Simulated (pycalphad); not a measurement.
Computed with pycalphad from the COST 507 light-alloy database (1999), at 1 atm. The database dates from 1999; later assessments differ in places, in temperatures and in the compounds included. Amounts are mole fractions of atoms. Kinetics are ignored, which matters at the lower temperatures.

Q: Give the equilibrium state of Zn-0.3985Cu (wt.%) at 57 °C.

A: 
```
T = 330.00 K, P = 101325 Pa, N = 1 mol of atoms
G = -13918 J/mol, H = 715 J/mol, S = 44.34 J/(mol K)  (SER reference)
chemical potentials (J/mol): Zn -13783, Cu -46526
phase             fraction      x(Zn)      x(Cu)
HCP_ZN              0.9814     0.9987     0.0013
HCP_A3              0.0186     0.8475     0.1525
```

HCP_A3 is hcp; HCP_ZN is hcp (Zn). In Cu-Zn the hcp model also describes the ε phase near CuZn₄.
